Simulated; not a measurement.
System: Br vacancy in Na3ScBr6 (P-31c) (charge state +1). Method: PBE, PAW (plane waves to 420 eV).

Cell of 80 host sites held at the relaxed PBE lattice; the Γ point alone; Fermi-Dirac width 0.01 eV, spin-restricted; finite-size errors left in. Energies are static. The charge state is imposed; whether it is stable for some Fermi level was not computed. Forms of the defect that were not tried may lie lower.

Image 5 of the converged band (one Br atom jumps into the vacancy from a nearby Br site), 0.44 eV above the start, with the true forces in eV/Å:

```xyz
79
Lattice="14.782 0.000 0.000 -7.391 12.801 0.000 0.000 0.000 13.256" Properties=species:S:1:pos:R:3:forces:R:3 pbc="T T T"
Na     3.712     2.114     5.863    0.0129   -0.0057    0.0120
Na    -0.003     8.476     6.122   -0.0003    0.0015   -0.0012
Na    10.953     2.084     5.973   -0.0083    0.0000   -0.0100
Na     7.374     8.558     6.131    0.0021   -0.0056   -0.0022
Na     0.233     4.211     7.322    0.0459    0.0215   -0.0031
Na    -3.693    10.641     7.072    0.0039   -0.0021   -0.0111
Na     7.486     4.341     7.104   -0.0367   -0.0259    0.0063
Na     3.683    10.596     7.104   -0.0020   -0.0055   -0.0021
Na     3.762     2.079     0.615   -0.0041    0.0008   -0.0124
Na    -0.050     8.478     0.509   -0.0021    0.0008    0.0011
Na    11.063     2.132     0.794    0.0051    0.0066    0.0022
Na     7.368     8.565     0.501    0.0015   -0.0019    0.0025
Na    -0.163     4.183    12.598    0.0270    0.0073    0.0357
Na    -3.728    10.616    12.775    0.0024    0.0054   -0.0009
Na     7.163     4.393    12.788   -0.0138    0.0014   -0.0050
Na     3.652    10.649    12.797   -0.0013    0.0043    0.0001
Na     0.029    -0.075     9.948    0.0259   -0.0294    0.0054
Na    -3.717     6.462     9.940   -0.0042    0.0034   -0.0017
Na     7.286    -0.159     9.924   -0.0484    0.0138   -0.0052
Na     3.670     6.455     9.945    0.0017   -0.0025    0.0015
Na    -0.018    -0.042     3.322    0.0028   -0.0062    0.0030
Na    -3.672     6.373     3.347   -0.0038   -0.0022    0.0048
Na     7.365    -0.038     3.307   -0.0008    0.0046   -0.0040
Na     3.623     6.374     3.280    0.0030   -0.0019   -0.0035
Sc     3.678     2.237     9.640   -0.1172    0.0157    0.0109
Sc    -0.021     8.482     9.948    0.0045    0.0131    0.0038
Sc    10.700     2.173    10.276   -0.0542   -0.0103   -0.0051
Sc     7.368     8.550     9.942   -0.0039   -0.0146   -0.0010
Sc    -0.022     4.210     3.320   -0.0006    0.0143    0.0123
Sc    -3.709    10.632     3.285    0.0066   -0.0033   -0.0011
Sc     7.369     4.322     3.312    0.0014   -0.0208   -0.0038
Sc     3.662    10.632     3.337   -0.0034    0.0002    0.0012
Br    -2.183     8.431    11.522    0.0012    0.0012   -0.0012
Br     8.556     1.976    11.600   -0.0042    0.0039    0.0208
Br     5.207     8.478    11.517   -0.0011    0.0013   -0.0020
Br     2.111     4.261     1.699    0.0040    0.0010    0.0106
Br    -1.567    10.746     1.681    0.0012    0.0008   -0.0026
Br     9.505     4.402     1.735    0.0042    0.0020   -0.0086
Br     5.801    10.752     1.736    0.0025    0.0018   -0.0030
Br     4.415     0.391    11.433   -0.0509    0.0142   -0.0038
Br     1.117     6.686    11.538    0.0031    0.0036    0.0057
Br    12.168     0.438    11.561    0.0173    0.0251   -0.0336
Br     8.496     6.709    11.514   -0.0004   -0.0021   -0.0039
Br    -1.187     6.015     1.738    0.0000   -0.0017   -0.0010
Br    -4.884    12.474     1.719   -0.0032    0.0007    0.0059
Br     6.194     6.138     1.733   -0.0018    0.0054    0.0020
Br     2.492    12.471     1.756    0.0051    0.0037   -0.0062
Br     4.335     3.995    11.525   -0.0113    0.0132    0.0105
Br     0.982    10.422    11.518   -0.0039    0.0100   -0.0093
Br    11.710     4.092    11.746    0.0501   -0.0360   -0.0339
Br     8.373    10.466    11.534    0.0002   -0.0054    0.0060
Br    -0.988     2.286     1.708   -0.0003   -0.0062   -0.0066
Br    -4.723     8.724     1.729    0.0022   -0.0007   -0.0022
Br     6.403     2.377     1.723   -0.0036    0.0053   -0.0035
Br     2.632     8.748     1.755   -0.0007    0.0026   -0.0013
Br     3.114     4.202     7.992   -0.0114    0.0398   -0.0476
Br    -1.040    10.388     8.349   -0.0026   -0.0095   -0.0041
Br    10.373     3.959     8.359   -0.0149   -0.0075   -0.0073
Br     6.359    10.481     8.363    0.0005    0.0050    0.0029
Br     0.945     2.296     4.938    0.0033    0.0009    0.0135
Br    -2.676     8.741     4.867   -0.0013   -0.0011   -0.0033
Br     8.319     2.366     4.901   -0.0018   -0.0006   -0.0009
Br     4.682     8.729     4.892    0.0014    0.0016   -0.0021
Br     5.993     2.024     8.392   -0.1104    0.0198    0.0433
Br     2.134     8.431     8.362   -0.0044   -0.0009   -0.0004
Br    15.343     2.698    10.149    0.3252   -0.0294    0.1106
Br     9.529     8.479     8.370    0.0035    0.0006    0.0029
Br    -2.155     4.262     4.951   -0.0040    0.0012   -0.0057
Br    -5.849    10.736     4.885   -0.0052   -0.0054   -0.0012
Br     5.234     4.403     4.868   -0.0020    0.0024   -0.0077
Br     1.521    10.748     4.936    0.0014    0.0023   -0.0045
Br     2.571     0.361     8.175   -0.0159   -0.0213   -0.0439
Br    -1.152     6.645     8.368    0.0019   -0.0238    0.0058
Br    10.183     0.368     8.434   -0.0230   -0.0028   -0.0113
Br     6.245     6.720     8.368    0.0029    0.0092    0.0006
Br     1.136     6.030     4.887   -0.0057    0.0060   -0.0078
Br    -2.527    12.460     4.854    0.0013   -0.0040   -0.0024
Br     8.548     6.118     4.906    0.0071   -0.0047    0.0035
Br     4.832    12.477     4.920    0.0029    0.0018   -0.0015
```
